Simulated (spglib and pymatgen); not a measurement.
# BaSn$_{3}$Au structure problem

A powder of BaSn3Au is tetragonal.

Simulated powder pattern, Cu Kα1, λ = 1.54056 Å (kinematic, ideal powder, no thermal factors, no anomalous dispersion; the 18 strongest lines at most, above 1 %, up to 2θ = 90°):

| 2θ (°) | I/Imax (%) |
|---|---|
| 15.80 | 14 |
| 19.20 | 27 |
| 24.81 | 23 |
| 29.55 | 93 |
| 29.67 | 83 |
| 35.38 | 100 |
| 40.83 | 49 |
| 44.13 | 28 |
| 46.82 | 47 |
| 50.90 | 35 |
| 55.41 | 19 |
| 57.78 | 25 |
| 59.96 | 24 |
| 67.21 | 22 |
| 71.64 | 13 |
| 77.81 | 15 |
| 78.55 | 14 |
| 85.59 | 16 |

Index the lines and give the lattice centring and cell parameters.

Centring I, a = 5.070 Å, b = 5.070 Å, c = 11.211 Å, α = 90.00°, β = 90.00°, γ = 90.00°. Lines: 15.80° (002), 19.20° (101), 24.81° (110), 29.55° (112), 29.67° (103), 35.38° (200), 40.83° (114), 44.13° (105), 46.82° (213), 50.90° (220), 55.41° (116), 57.78° (215), 59.96° (312), 67.21° (314), 71.64° (323), 77.81° (208), 78.55° (316), 85.59° (420). The structure behind the pattern has space group I4mm (No. 107); the lines alone need not fix it.

Structure: Materials Project mp-1068048, relaxed with DFT. (spglib and pymatgen; tolerance 0.01 Å.)
